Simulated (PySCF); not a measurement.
Gas-phase reaction: 3 O₂ + 6 SiH₃ → 3 H₃SiOH + (H₂SiO)₃

Computed with PySCF (xtb for GFN2) and rigid-rotor harmonic-oscillator thermochemistry at 1 bar. † marks an energy on the PBE0/def2-TZVP geometry and frequencies; other levels use their own. Open shells (unrestricted): O₂ (multiplicity 3), SiH₃ (multiplicity 2); the rest are closed-shell singlets. GFN2 has no spin-polarisation term. H₃SiOH, (H₂SiO)₃: computed as isolated molecules; such fragments, hydroxides, amides, oligomers or adducts are transient or little studied in the gas. The harmonic model lacks anharmonicity and excited electronic states, which grow with temperature; levels with a mode under 35 cm⁻¹ are left out. Internal rotation in H₃SiOH is treated as a harmonic vibration of one conformer, which makes the entropy rough. Soft modes under 120 cm⁻¹ make the harmonic entropy rough for (H₂SiO)₃.

ΔH° and ΔS° at 298 K: GFN2-xTB -4096 kJ, -801 J/K; HF/def2-TZVP† -2768 kJ, -792 J/K; M06-2X/def2-TZVP† -3197 kJ, -792 J/K; LDA/def2-TZVP† -3236 kJ, -792 J/K.

Problem. With the heat capacities included, give log10 K (1 bar) at 500, 800, 1200, 1400, 1600 K from GFN2-xTB, HF/def2-TZVP†, M06-2X/def2-TZVP†, LDA/def2-TZVP†.

Solution. 
| T (K) | GFN2-xTB | HF/def2-TZVP† | M06-2X/def2-TZVP† | LDA/def2-TZVP† |
|---|---|---|---|---|
| 500 | 386.0 | 247.7 | 292.5 | 296.6 |
| 800 | 225.8 | 139.4 | 167.4 | 170.0 |
| 1200 | 137.1 | 79.6 | 98.2 | 100.0 |
| 1400 | 111.9 | 62.6 | 78.6 | 80.1 |
| 1600 | 93.0 | 49.9 | 63.9 | 65.2 |
